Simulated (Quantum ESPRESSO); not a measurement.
**BaSrH₃I (changed cell): field gradients at the nuclei**

```xyz
6
Lattice="4.3861 0.0000 0.0000 -2.1930 3.7985 0.0000 0.0000 0.0000 7.9730" Properties=species:S:1:pos:R:3 pbc="T T T"
Ba     2.1930     1.2662     5.4593
Sr     0.0000     2.5323     2.5692
H      0.0000     0.0000     3.9754
H      2.1930     1.2662     2.7998
H      0.0000     2.5323     5.0092
I      0.0000     0.0000     0.1197
```
The cell was made here from a computed Materials Project entry: one of 2 Sr replaced by Ba, cell and atoms relaxed (PBE without dispersion, pw.x of a modified build of Quantum ESPRESSO, symmetry kept). The parent is Sr2H3I in P-3m1; whether this form has been observed was not checked. The swapped cell is a model, not a known phase. Stability against distortions was not tested.

Convention: |Vzz| is the largest principal value, η_Q = (Vxx − Vyy)/Vzz, |C_Q| = |eQVzz/h|. Cores are frozen. Ba, Sr, I had no test against all-electron runs. Spin–orbit coupling is left out, a limit on Ba, I.

Quadrupole moments taken as inputs (sizes, barn, from the tables of PySCF and pymatgen): ¹³⁷Ba 0.245, ⁸⁷Sr 0.305, ²H 0.00286, ¹²⁷I 0.696.

### Question
What do the calculations give at each independent site (field gradients by the PAW reconstruction of the field gradient on a scalar-relativistic PBE ground state (Quantum ESPRESSO, JTH datasets), 30 Ha, k-mesh 6×6×3 through Γ)?

### Answer
```
site         site symmetry  Vzz (a.u.)   η_Q       ∣C_Q∣ (MHz)
-----------  -------------  ----------  ----  ----------------
Ba (atom 1)             3m       0.571  0.00      32.9 (¹³⁷Ba)
Sr (atom 2)             3m       0.214  0.00       15.3 (⁸⁷Sr)
H1 (atom 3)             3m  under 0.02     –  under 0.013 (²H)
H2 (atom 4)             3m  under 0.02     –  under 0.013 (²H)
H3 (atom 5)             3m  under 0.02     –  under 0.013 (²H)
I (atom 6)              3m       0.954  0.00        156 (¹²⁷I)
```
